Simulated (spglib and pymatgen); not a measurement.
Er(MnGe)2 in I4/mmm

```cif
data_Er2Ge4Mn4
_chemical_formula_sum 'Er2 Mn4 Ge4'
_space_group_name_H-M_alt 'I4/mmm'
_space_group_IT_number 139
_space_group_name_Hall '-I 4 2'
_cell_length_a 4.04779
_cell_length_b 4.04779
_cell_length_c 10.92937
_cell_angle_alpha 90.000
_cell_angle_beta 90.000
_cell_angle_gamma 90.000
loop_
_atom_site_label
_atom_site_type_symbol
_atom_site_symmetry_multiplicity
_atom_site_Wyckoff_symbol
_atom_site_fract_x
_atom_site_fract_y
_atom_site_fract_z
_atom_site_occupancy
Er1 Er 2 a 0.00000 0.00000 0.00000 1
Mn1 Mn 4 d 0.00000 0.50000 0.25000 1
Ge1 Ge 4 e 0.00000 0.00000 0.38738 1
```

**Question.** Do the factor-group analysis of the Γ-point phonons.

**Answer.** Point group 4/mmm, 5 atoms in the primitive cell, 15 modes. Γ = A1g + B1g + 2Eg + 3A2u + 3Eu. Acoustic: A2u + Eu. IR active: 2A2u + 2Eu. Raman active: A1g + B1g + 2Eg. Silent: none. (Labels as in phonopy's character tables, standard setting.)

**Question.** State what symmetry allows for the dielectric, piezoelectric and elastic tensors.

**Answer.** Point group: 4/mmm
Centre of inversion: yes
Chiral (Sohncke) group: no
Spontaneous polarisation: forbidden
Dielectric tensor: 2 independent; non-zero ε11, ε22, ε33
Piezoelectric tensor: all zero
Elastic tensor: 6 independent; non-zero C11, C12, C13, C22, C23, C33, C44, C55, C66

(Cartesian frame: a along x, b in the xy plane; Voigt indices.)

Structure: Materials Project mp-4487, relaxed with DFT. Worked out with spglib and pymatgen to 0.01 Å.
